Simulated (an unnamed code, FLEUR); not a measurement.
An unnamed-code input for a self-consistent single point of Lu2AlSi2 (P1, 5 atoms in the cell) (DFT, LDA (PW92), plane waves, PAW files made with PBE):

Input for the unnamed code:
```yaml
crystal:
  lattice:
    - [-2.01197500, 2.79007500, 4.21717000]
    - [2.01197500, -2.79007500, 4.21717000]
    - [2.01197500, 2.79007500, -4.21717000]
  atoms:
    - { symbol: Lu, position: [0.68858000, 0.19589300, 0.49175500] }
    - { symbol: Lu, position: [0.28978300, 0.82296600, 0.51510000] }
    - { symbol: Al, position: [0.00182500, -0.01922300, -0.00770300] }
    - { symbol: Si, position: [0.29033400, 0.49787500, 0.78791100] }
    - { symbol: Si, position: [0.72947700, 0.50249000, 0.21293800] }
kpoints:
  mp_grid: { grid: [4, 5, 5] }
hamiltonian:
  xc: lda
  pseudopotentials: { paw: { folder: ./paw }, kind: paw }
scf:
  occupations: { method: gaussian, width: 0.0037 Ry }
output:
  forces: true
  eigenvalues: true
  stress: true
```

Question: Give the FLEUR input for the same structure, mesh, smearing and functional.

Answer: One input that does it (others would too):

Input of the input generator:

```
Lu2AlSi2
&input film=f /
-3.8020817196 5.2724776172 7.9692963210
3.8020817196 -5.2724776172 7.9692963210
3.8020817196 5.2724776172 -7.9692963210
1.0
1.0 1.0 1.0

5
71 0.6885800000 0.1958930000 0.4917550000
71 0.2897830000 0.8229660000 0.5151000000
13 0.0018250000 -0.0192230000 -0.0077030000
14 0.2903340000 0.4978750000 0.7879110000
14 0.7294770000 0.5024900000 0.2129380000

&comp jspins=1 /
&exco xctyp='pz' /
&kpt div1=4 div2=5 div3=5 gamma=t /
&end /
```

```xml
<?xml version="1.0" encoding="UTF-8" standalone="no"?>
<fleurInput fleurInputVersion="0.39">
   <comment>
      Lu2AlSi2                                                                                            
   </comment>
   <calculationSetup>
      <cutoffs Kmax="4.3" Gmax="12.9" GmaxXC="12.9" numbands="0"/>
      <scfLoop itmax="60" minDistance="0.00001" maxIterBroyd="25" imix="Anderson" alpha="0.05" precondParam="0.0" spinf="2.0"/>
      <coreElectrons ctail="T" frcor="F" kcrel="0" coretail_lmax="0"/>
      <xcFunctional name="pz" relativisticCorrections="F"/>
      <magnetism jspins="1"/>
      <soc l_soc="F" theta="0.0" phi="0.0" spav="F"/>
      <expertModes spex="0" secvar="F"/>
      <geometryOptimization l_f="T" forcealpha="1.0" forcemix="BFGS" epsdisp="0.00001" epsforce="0.00001"/>
      <ldaU l_linMix="F" mixParam="0.05" spinf="1.0"/>
   </calculationSetup>
   <cell>
      <bzIntegration valenceElectrons="61.0" mode="gauss" fermiSmearingEnergy="0.00183747">
         <kPointListSelection listName="default-1"/>
         <!-- k-points included here -->
         <xi:include xmlns:xi="http://www.w3.org/2001/XInclude" href="kpts.xml"> </xi:include>
      </bzIntegration>
      <!-- symmetry operations included here -->
      <xi:include xmlns:xi="http://www.w3.org/2001/XInclude" href="sym.xml"> </xi:include>
      <bulkLattice scale="1.0">
         <bravaisMatrix>
            <row-1>   -3.8020817195999999     5.2724776171999999     7.9692963209999998</row-1>
            <row-2>    3.8020817195999999    -5.2724776171999999     7.9692963209999998</row-2>
            <row-3>    3.8020817195999999     5.2724776171999999    -7.9692963209999998</row-3>
         </bravaisMatrix>
      </bulkLattice>
   </cell>
   <atomSpecies>
      <species name="Lutetium (Lu)" element="Lu" atomicNumber="71">
         <mtSphere radius="2.68" gridPoints="925" logIncrement="0.014"/>
         <atomicCutoffs lmax="10" lnonsphr="8"/>
         <electronConfig flipSpins="F">
            <coreConfig>(1s1/2) (2s1/2) (2p1/2) (2p3/2) (3s1/2) (3p1/2) (3p3/2) (4s1/2) (3d3/2) (3d5/2) (4p1/2) (4p3/2) (4d3/2) (4d5/2)</coreConfig>
            <valenceConfig>(5s1/2) (5p1/2) (5p3/2) (6s1/2) (4f5/2) (4f7/2) (5d3/2) (5d5/2)</valenceConfig>
            <stateOccupation state="(5d3/2)" spinUp="0.2" spinDown="0.2"/>
            <stateOccupation state="(5d5/2)" spinUp="0.3" spinDown="0.3"/>
         </electronConfig>
         <energyParameters s="6" p="6" d="5" f="4"/>
         <lo type="SCLO" l="0" n="5" eDeriv="0"/>
         <lo type="SCLO" l="1" n="5" eDeriv="0"/>
      </species>
      <species name="Aluminum (Al)" element="Al" atomicNumber="13">
         <mtSphere radius="2.34" gridPoints="807" logIncrement="0.014"/>
         <atomicCutoffs lmax="10" lnonsphr="8"/>
         <electronConfig flipSpins="F">
            <coreConfig>(1s1/2) (2s1/2) (2p1/2) (2p3/2)</coreConfig>
            <valenceConfig>(3s1/2) (3p1/2) (3p3/2)</valenceConfig>
            <stateOccupation state="(3p1/2)" spinUp="0.1666666666667" spinDown="0.1666666666667"/>
            <stateOccupation state="(3p3/2)" spinUp="0.3333333333333" spinDown="0.3333333333333"/>
         </electronConfig>
         <energyParameters s="3" p="3" d="3" f="4"/>
      </species>
      <species name="Silicon (Si)" element="Si" atomicNumber="14">
         <mtSphere radius="2.12" gridPoints="731" logIncrement="0.016"/>
         <atomicCutoffs lmax="8" lnonsphr="6"/>
         <electronConfig flipSpins="F">
            <coreConfig>(1s1/2) (2s1/2) (2p1/2) (2p3/2)</coreConfig>
            <valenceConfig>(3s1/2) (3p1/2) (3p3/2)</valenceConfig>
            <stateOccupation state="(3p1/2)" spinUp="0.3333333333333" spinDown="0.3333333333333"/>
            <stateOccupation state="(3p3/2)" spinUp="0.6666666666667" spinDown="0.6666666666667"/>
         </electronConfig>
         <energyParameters s="3" p="3" d="3" f="4"/>
      </species>
   </atomSpecies>
   <atomGroups>
      <atomGroup species="Lutetium (Lu)">
         <relPos label="                   1">-.3114200000 .1958930000 .4917550000</relPos>
         <force calculate="T" relaxXYZ="TTT"/>
      </atomGroup>
      <atomGroup species="Lutetium (Lu)">
         <relPos label="                   2">.2897830000 -.1770340000 -.4849000000</relPos>
         <force calculate="T" relaxXYZ="TTT"/>
      </atomGroup>
      <atomGroup species="Aluminum (Al)">
         <relPos label="                   3">.0018250000 -.0192230000 -.0077030000</relPos>
         <force calculate="T" relaxXYZ="TTT"/>
      </atomGroup>
      <atomGroup species="Silicon (Si)">
         <relPos label="                   4">.2903340000 .4978750000 -.2120890000</relPos>
         <force calculate="T" relaxXYZ="TTT"/>
      </atomGroup>
      <atomGroup species="Silicon (Si)">
         <relPos label="                   5">-.2705230000 -.4975100000 .2129380000</relPos>
         <force calculate="T" relaxXYZ="TTT"/>
      </atomGroup>
   </atomGroups>
   <output dos="F" band="F" slice="F">
      <checks vchk="F" cdinf="F"/>
      <bandDOS minEnergy="-.5*Htr" maxEnergy="0.5*Htr" sigma="0.015" storeEVData="T"/>
      <vacuumDOS vacdos="F" integ="F" star="F" nstars="0" locx1="0.0" locy1="0.0" locx2="0.0" locy2="0.0" nstm="0" tworkf="0.0"/>
      <unfoldingBand unfoldBand="F" supercellX="1" supercellY="1" supercellZ="1"/>
      <plotting iplot="0" polar="F">
         <plot TwoD="T" vec1="  1.0  0.0  0.0" vec2="  0.0  1.0  0.0" vec3="  0.0  0.0  1.0" zero="  0.0  0.0  0.0" file="plot"/>
      </plotting>
      <chargeDensitySlicing numkpt="0" minEigenval="0.0" maxEigenval="0.0" nnne="0" pallst="F"/>
      <specialOutput eonly="F"/>
      <magneticCircularDichroism mcd="F" energyLo="-10.0" energyUp="0.0"/>
   </output>
  <!-- We include the file relax.xml here to enable relaxations (see documentation) -->
  <xi:include xmlns:xi="http://www.w3.org/2001/XInclude" href="relax.xml"> <xi:fallback/> </xi:include>
</fleurInput>
```

Basis settings and potentials, where a program has them, do not carry over. This input uses DFT, LDA (Perdew-Zunger), all-electron FLAPW (FLEUR), scalar-relativistic valence. LDA parametrisations can differ slightly between programs. The width in Ry is rounded to four decimals.

The starting cell comes from a database of computed structures (which also holds hypothetical and non-ambient phases and stackings), without a prior relaxation at this level. Its atoms were displaced at random from the sites of space group no. 71.
